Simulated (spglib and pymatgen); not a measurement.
Space group P6₃/mmc (No. 194); a = b = 8.318 Å, c = 8.147 Å, α = β = 90.00°, γ = 120.00°

| atom | site | symmetry | x | y | z |
|---|---|---|---|---|---|
| Y | 2b | -6m2 | 0.0000 | 0.0000 | 0.2500 |
| Y | 2d | -6m2 | 0.6667 | 0.3333 | 0.2500 |
| Co | 4f | 3m. | 0.3333 | 0.6667 | 0.1104 |
| Co | 12j | m.. | 0.0469 | 0.3741 | 0.2500 |
| Co | 12k | .m. | 0.3229 | 0.1615 | 0.0141 |
| Cu | 6g | .2/m. | 0.5000 | 0.5000 | 0.5000 |

Task: Decompose the zone-centre vibrations into irreducible representations and say which are IR or Raman active.

Result: Point group 6/mmm, 38 atoms in the primitive cell, 114 modes. Γ = 5A1g + 3A2g + 6B1g + 2B2g + 6E1g + 10E2g + 3A1u + 8A2u + 4B1u + 7B2u + 13E1u + 9E2u. Acoustic: A2u + E1u. IR active: 7A2u + 12E1u. Raman active: 5A1g + 6E1g + 10E2g. Silent: 3A2g + 6B1g + 2B2g + 3A1u + 4B1u + 7B2u + 9E2u. (Labels as in phonopy's character tables, standard setting.)

The structure is the DFT-relaxed one (GGA, GGA+U or r2SCAN) of Materials Project entry mp-1199930. (spglib and pymatgen; tolerance 0.01 Å.)
